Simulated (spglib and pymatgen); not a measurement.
# Ba3NaNbO6 structure problem

```cif
data_Ba18Na6Nb6O36
_chemical_formula_sum 'Na6 Ba18 Nb6 O36'
_space_group_name_H-M_alt 'R-3c :H'
_space_group_IT_number 167
_space_group_name_Hall '-R 3 2"c'
_cell_length_a 10.41032
_cell_length_b 10.41032
_cell_length_c 12.12284
_cell_angle_alpha 90.000
_cell_angle_beta 90.000
_cell_angle_gamma 120.000
loop_
_atom_site_label
_atom_site_type_symbol
_atom_site_symmetry_multiplicity
_atom_site_Wyckoff_symbol
_atom_site_fract_x
_atom_site_fract_y
_atom_site_fract_z
_atom_site_occupancy
Na1 Na 6 a 0.00000 0.00000 0.25000 1
Ba1 Ba 18 e 0.35225 0.35225 0.25000 1
Nb1 Nb 6 b 0.00000 0.00000 0.00000 1
O1 O 36 f 0.16971 0.14887 0.09819 1
```

Compute the powder pattern for Cu Kα radiation (λ = 1.54184 Å).

Simulated powder pattern, Cu Kα, λ = 1.54184 Å (kinematic, ideal powder, no thermal factors, no anomalous dispersion; the 30 strongest lines at most, above 1 %, up to 2θ = 90°):

```json
[
 {"2θ (°)": "17.03", "d (Å)": "5.205", "I/Imax (%)": "4.0", "hkl": "(1 1 -2 0)"},
 {"2θ (°)": "17.63", "d (Å)": "5.030", "I/Imax (%)": "23", "hkl": "(0 1 -1 2)"},
 {"2θ (°)": "27.95", "d (Å)": "3.192", "I/Imax (%)": "100", "hkl": "(1 1 -2 3)"},
 {"2θ (°)": "29.73", "d (Å)": "3.005", "I/Imax (%)": "94", "hkl": "(3 0 -3 0)"},
 {"2θ (°)": "34.46", "d (Å)": "2.603", "I/Imax (%)": "3.8", "hkl": "(2 2 -4 0)"},
 {"2θ (°)": "35.70", "d (Å)": "2.515", "I/Imax (%)": "7.4", "hkl": "(0 2 -2 4)"},
 {"2θ (°)": "36.70", "d (Å)": "2.449", "I/Imax (%)": "6.9", "hkl": "(1 3 -4 1)"},
 {"2θ (°)": "38.96", "d (Å)": "2.312", "I/Imax (%)": "8.8", "hkl": "(3 1 -4 2)"},
 {"2θ (°)": "39.81", "d (Å)": "2.265", "I/Imax (%)": "9.7", "hkl": "(2 1 -3 4)"},
 {"2θ (°)": "41.26", "d (Å)": "2.188", "I/Imax (%)": "57", "hkl": "(2 2 -4 3)"},
 {"2θ (°)": "44.86", "d (Å)": "2.020", "I/Imax (%)": "7.6", "hkl": "(0006)"},
 {"2θ (°)": "48.32", "d (Å)": "1.884", "I/Imax (%)": "14", "hkl": "(1 1 -2 6)"},
 {"2θ (°)": "51.68", "d (Å)": "1.769", "I/Imax (%)": "29", "hkl": "(1 4 -5 3)+(4 1 -5 3)"},
 {"2θ (°)": "52.76", "d (Å)": "1.735", "I/Imax (%)": "17", "hkl": "(3 3 -6 0)"},
 {"2θ (°)": "53.65", "d (Å)": "1.708", "I/Imax (%)": "9.4", "hkl": "(3 2 -5 4)"},
 {"2θ (°)": "54.74", "d (Å)": "1.677", "I/Imax (%)": "12", "hkl": "(3 0 -3 6)+(0 3 -3 6)"},
 {"2θ (°)": "57.77", "d (Å)": "1.596", "I/Imax (%)": "11", "hkl": "(2 2 -4 6)"},
 {"2θ (°)": "61.74", "d (Å)": "1.503", "I/Imax (%)": "14", "hkl": "(6 0 -6 0)"},
 {"2θ (°)": "66.31", "d (Å)": "1.410", "I/Imax (%)": "11", "hkl": "(1 4 -5 6)+(4 1 -5 6)"},
 {"2θ (°)": "69.09", "d (Å)": "1.359", "I/Imax (%)": "11", "hkl": "(5 2 -7 3)+(2 5 -7 3)"},
 {"2θ (°)": "71.70", "d (Å)": "1.316", "I/Imax (%)": "4.7", "hkl": "(3 3 -6 6)"},
 {"2θ (°)": "72.48", "d (Å)": "1.304", "I/Imax (%)": "7.1", "hkl": "(1 1 -2 9)"},
 {"2θ (°)": "76.98", "d (Å)": "1.239", "I/Imax (%)": "5.4", "hkl": "(4 4 -8 3)"},
 {"2θ (°)": "79.49", "d (Å)": "1.206", "I/Imax (%)": "4.9", "hkl": "(0 6 -6 6)+(6 0 -6 6)"},
 {"2θ (°)": "80.25", "d (Å)": "1.196", "I/Imax (%)": "6.7", "hkl": "(2 2 -4 9)"},
 {"2θ (°)": "81.14", "d (Å)": "1.185", "I/Imax (%)": "5.3", "hkl": "(3 5 -8 4)+(7 0 -7 4)"},
 {"2θ (°)": "82.04", "d (Å)": "1.175", "I/Imax (%)": "4.6", "hkl": "(5 2 -7 6)+(2 5 -7 6)"},
 {"2θ (°)": "84.63", "d (Å)": "1.145", "I/Imax (%)": "5.8", "hkl": "(1 7 -8 3)+(7 1 -8 3)"},
 {"2θ (°)": "85.49", "d (Å)": "1.136", "I/Imax (%)": "6.6", "hkl": "(6 3 -9 0)"},
 {"2θ (°)": "87.84", "d (Å)": "1.111", "I/Imax (%)": "7.4", "hkl": "(1 4 -5 9)+(4 1 -5 9)"}
]
```

Coordinates from mp-8960 of the Materials Project (computed, not measured). Analysis: spglib and pymatgen, 0.01 Å.
